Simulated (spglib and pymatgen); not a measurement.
Sc₃RuC₄: monoclinic, a = 12.8291 Å, b = 4.4793 Å, c = 6.6820 Å, α = 90.00°, β = 105.10°, γ = 90.00°.

Question: Compute d for (0 3 -2) and (1 3 -1) and their interplanar angle.

Answer: d(0 3 -2) = 1.355 Å, d(1 3 -1) = 1.455 Å, angle between normals 15.0°; both lie in the zone [3 -2 -3].

Question: Compute d for (110) and (3 1 -1) and their interplanar angle.

Answer: d(110) = 4.212 Å, d(3 1 -1) = 2.975 Å, angle between normals 34.0°; both lie in the zone [-1 1 -2].

Question: Compute d for (1 3 -1) and (331) and their interplanar angle.

Answer: d(1 3 -1) = 1.455 Å, d(331) = 1.347 Å, angle between normals 30.9°; both lie in the zone [3 -2 -3].

Coordinates from mp-1179515 of the Materials Project (computed, not measured). Analysis: spglib and pymatgen, 0.01 Å.
